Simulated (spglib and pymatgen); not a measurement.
**NdNiC2 structure problem**

```
NdNiC2
1.0
    3.84733     0.00000     0.00000
    0.00000     2.25572     3.04360
    0.00000    -2.25572     3.04360
Nd Ni C
1 1 2
Direct
  0.00000   0.00390   0.00390
  0.50000   0.61525   0.61525
  0.50000   0.45613   0.15473
  0.50000   0.15473   0.45613
```

Give the reciprocal lattice vectors (with 2π) and the volume of the Brillouin zone.

rows in 1/Å:
```
 1.6331   0.0000   0.0000
 0.0000   1.3927   1.0322
 0.0000  -1.3927   1.0322
```

Zone volume 4.695 Å⁻³.

Reduce the Γ-centred 6×6×6 Monkhorst–Pack mesh by symmetry and time reversal: how many points are left?

52 of 216.

Coordinates from mp-5383 of the Materials Project (computed, not measured). Worked out with spglib and pymatgen to 0.01 Å.
